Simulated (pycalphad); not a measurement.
All values are pycalphad results on the COST 507 light-alloy database (1999) (1 atm), not direct measurements. The database dates from 1999; later assessments differ in places, in temperatures and in the compounds included. Diffusion is slow at the low end, where real alloys seldom reach equilibrium.

## Ti-71.21Mn (wt.%): equilibrium cooling sequence

```csv
T (°C),phases above,phases below
1322.2,liquid,LAVES_C14 + liquid
1287.4,LAVES_C14 + liquid,LAVES_C14
525.3,LAVES_C14,α-Mn + LAVES_C14
```

Changes were sought between steps of 75 K, so a narrower field can be missed.

Database names, with the compositions (at.%) that they take in these runs: LAVES_C14: Mn 67 Ti 32.
